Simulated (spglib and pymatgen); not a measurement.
HgS in P6₃mc

```cif
data_Hg2S2
_chemical_formula_sum 'Hg2 S2'
_space_group_name_H-M_alt 'P63mc'
_space_group_IT_number 186
_space_group_name_Hall 'P 6c -2c'
_cell_length_a 4.19636
_cell_length_b 4.19636
_cell_length_c 6.87025
_cell_angle_alpha 90.000
_cell_angle_beta 90.000
_cell_angle_gamma 120.000
loop_
_atom_site_label
_atom_site_type_symbol
_atom_site_symmetry_multiplicity
_atom_site_Wyckoff_symbol
_atom_site_fract_x
_atom_site_fract_y
_atom_site_fract_z
_atom_site_occupancy
Hg1 Hg 2 b 0.33333 0.66667 0.00012 1
S1 S 2 b 0.33333 0.66667 0.37488 1
```

**Question.** Do the factor-group analysis of the Γ-point phonons.

**Answer.** Point group 6mm, 4 atoms in the primitive cell, 12 modes. Γ = 2A1 + 2B1 + 2E1 + 2E2. Acoustic: A1 + E1. IR active: A1 + E1. Raman active: A1 + E1 + 2E2. Silent: 2B1. (Labels as in phonopy's character tables, standard setting.)

The structure is the DFT-relaxed one (GGA, GGA+U or r2SCAN) of Materials Project entry mp-973676. Worked out with spglib and pymatgen to 0.01 Å.
